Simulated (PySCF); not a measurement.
Gas-phase reaction: 2 SnH₃Cl + 2 Cl = 2 SnH₂Cl₂ + H₂

Method: PySCF energies (xtb for GFN2) plus ideal-gas RRHO corrections (1 bar). † marks an energy on the PBE0/def2-TZVP geometry and frequencies; other levels use their own. MP2 freezes the core. Open shells (unrestricted): Cl (multiplicity 2, electronic degeneracy 6); the rest are closed-shell singlets. GFN2 has no spin-polarisation term. Spin-orbit splitting is ignored; it lowers the true energy and changes the entropy of Cl. Sn: scalar-relativistic def2 core potential, no spin-orbit coupling. SnH₃Cl, SnH₂Cl₂: computed as isolated molecules; such fragments, hydroxides, amides, oligomers or adducts are transient or little studied in the gas. MP2 isn't extrapolated to the basis-set limit; its ΔH°(298 K) is -540.3 kJ in def2-SVP and -591.8 kJ in def2-TZVPP. The harmonic model lacks anharmonicity and excited electronic states, which grow with temperature; levels with a mode under 35 cm⁻¹ are left out. Soft modes under 120 cm⁻¹ make the harmonic entropy rough for SnH₂Cl₂.

```tsv
level	ΔE electronic, kJ	ΔH°(298 K), kJ	ΔS°(298 K), J/K	ΔG°(600 K), kJ
BLYP/def2-TZVP†	-551	-550	-129	-474
GFN2-xTB	-517	-522	-120	-452
HF/def2-TZVP†	-418	-417	-129	-341
M06-2X/def2-TZVP†	-606	-605	-129	-529
MP2/def2-TZVPP†	-592	-592	-129	-516
PBE/def2-SVP	-578	-577	-127	-502
PBE/def2-TZVP†	-587	-586	-129	-510
PBE0/def2-QZVP†	-572	-571	-129	-495
PBE0/def2-SVP†	-555	-554	-129	-478
ωB97X-V/def2-TZVP†	-574	-574	-129	-497
```
ΔH° is lowest at M06-2X/def2-TZVP† and highest at HF/def2-TZVP†. No reference value is set beside these.
